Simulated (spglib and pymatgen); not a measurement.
```
CELL_PARAMETERS angstrom
      6.39226     0.00000     0.00000
     -3.19613     5.53586     0.00000
      0.00000     0.00000    13.84501
ATOMIC_POSITIONS crystal
  Ga 0.00000 0.00000 0.25000
  Ga 0.00000 0.00000 0.75000
  Ag 0.33333 0.66667 0.75000
  Ag 0.66667 0.33333 0.25000
  P  0.66667 0.33333 0.66980
  P  0.33333 0.66667 0.33020
  P  0.66667 0.33333 0.83020
  P  0.33333 0.66667 0.16980
  Se 0.67947 0.98034 0.12632
  Se 0.32053 0.01966 0.87368
  Se 0.01966 0.69913 0.12632
  Se 0.98034 0.30087 0.87368
  Se 0.30087 0.32053 0.12632
  Se 0.69913 0.67947 0.87368
  Se 0.01966 0.32053 0.37368
  Se 0.98034 0.67947 0.62632
  Se 0.30087 0.98034 0.37368
  Se 0.69913 0.01966 0.62632
  Se 0.67947 0.69913 0.37368
  Se 0.32053 0.30087 0.62632
```

Task: Give the reciprocal lattice vectors (with 2π) and the volume of the Brillouin zone.

Result: rows in 1/Å:
```
0.9829  0.5675  0.0000
0.0000  1.1350  0.0000
0.0000  0.0000  0.4538
```

Zone volume 0.5063 Å⁻³.

Task: Reduce the Γ-centred 8×8×4 Monkhorst–Pack mesh by symmetry and time reversal: how many points are left?

Result: 35 of 256.

Structure: Materials Project mp-7008, relaxed with DFT. By spglib and pymatgen, symprec 0.01 Å.
